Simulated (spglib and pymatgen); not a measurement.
K(Cu$_{2}$As)$_{2}$ in R-3m

Space group R-3m, hexagonal axes (No. 166); a = 4.087 Å, b = 4.087 Å, c = 25.867 Å, α = 90.00°, β = 90.00°, γ = 120.00°

| atom | site | symmetry | x | y | z |
|---|---|---|---|---|---|
| K | 3a | -3m | 0.0000 | 0.0000 | 0.0000 |
| Cu | 6c | 3m | 0.0000 | 0.0000 | 0.1453 |
| Cu | 6c | 3m | 0.0000 | 0.0000 | 0.4466 |
| As | 6c | 3m | 0.0000 | 0.0000 | 0.2408 |

The cell is strained by -3 % along [110]; perpendicular directions and fractional coordinates are kept.

Problem. Give the symmetry of the changed crystal and its independent sites.

Solution. Monoclinic, point group 2/m (order 4, from 12), Pearson symbol mS14. (No energy is implied.) Sites in one of the equivalent settings:

Space group C2/m (No. 12); a = 7.079 Å, b = 3.964 Å, c = 8.939 Å, α = γ = 90.00°, β = 105.30°

```csv
atom,site,symmetry,x,y,z
K,2a,2/m,0.0000,0.0000,0.0000
Cu,4i,m,0.1453,0.0000,0.4360
Cu,4i,m,0.4466,0.0000,0.3398
As,4i,m,0.2408,0.0000,0.7224
```

Coordinates from mp-8608 of the Materials Project (computed, not measured). Analysis: spglib and pymatgen, 0.01 Å.
